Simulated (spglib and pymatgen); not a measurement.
# Rb₂LiRhCl₆ in P-3m1

```cif
data_Cl6LiRb2Rh
_chemical_formula_sum 'Rb2 Li1 Rh1 Cl6'
_space_group_name_H-M_alt 'P-3m1'
_space_group_IT_number 164
_space_group_name_Hall '-P 3 2"'
_cell_length_a 7.12509
_cell_length_b 7.12509
_cell_length_c 6.07510
_cell_angle_alpha 90.000
_cell_angle_beta 90.000
_cell_angle_gamma 120.000
loop_
_atom_site_label
_atom_site_type_symbol
_atom_site_symmetry_multiplicity
_atom_site_Wyckoff_symbol
_atom_site_fract_x
_atom_site_fract_y
_atom_site_fract_z
_atom_site_occupancy
Rb1 Rb 2 d 0.33333 0.66667 0.25490 1
Li1 Li 1 a 0.00000 0.00000 0.00000 1
Rh1 Rh 1 b 0.00000 0.00000 0.50000 1
Cl1 Cl 6 i 0.31214 0.15607 0.27303 1
```

Task: Do the factor-group analysis of the Γ-point phonons.

Result: Point group -3m, 10 atoms in the primitive cell, 30 modes. Γ = 3A1g + A2g + 4Eg + A1u + 5A2u + 6Eu. Acoustic: A2u + Eu. IR active: 4A2u + 5Eu. Raman active: 3A1g + 4Eg. Silent: A2g + A1u. (Labels as in phonopy's character tables, standard setting.)

The structure is the DFT-relaxed one (GGA, GGA+U or r2SCAN) of Materials Project entry mp-1206187. Worked out with spglib and pymatgen to 0.01 Å.
